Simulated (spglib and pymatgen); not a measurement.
Given:

```yaml
crystal:
  lattice:
    - [1.63760, 0.94547, 5.36163]
    - [-1.63760, 0.94547, 5.36163]
    - [0.00000, -1.89094, 5.36163]
  atoms:
    - { symbol: Zr, position: [0.50131, 0.50131, 0.50131] }
    - { symbol: Hf, position: [0.99905, 0.99905, 0.99905] }
    - { symbol: C, position: [0.25206, 0.25206, 0.25206] }
    - { symbol: N, position: [0.74760, 0.74760, 0.74760] }
```

Task: Determine the space group and list the independent atoms.

Result: Trigonal, point group 3m, Pearson symbol hR4; the primitive cell holds 4 atoms. Sites, in one of the equivalent choices of origin:

Space group R3m, hexagonal axes (No. 160); a = 3.2752 Å, b = 3.2752 Å, c = 16.0849 Å, α = 90.00°, β = 90.00°, γ = 120.00°

```json
[
 {"atom": "Zr", "site": "3a", "symmetry": "3m", "x": "0.0000", "y": "0.0000", "z": "0.4987"},
 {"atom": "Hf", "site": "3a", "symmetry": "3m", "x": "0.0000", "y": "0.0000", "z": "0.0010"},
 {"atom": "C", "site": "3a", "symmetry": "3m", "x": "0.0000", "y": "0.0000", "z": "0.7479"},
 {"atom": "N", "site": "3a", "symmetry": "3m", "x": "0.0000", "y": "0.0000", "z": "0.2524"}
]
```

Coordinates from mp-1224228 of the Materials Project (computed, not measured). (spglib and pymatgen; tolerance 0.01 Å.)
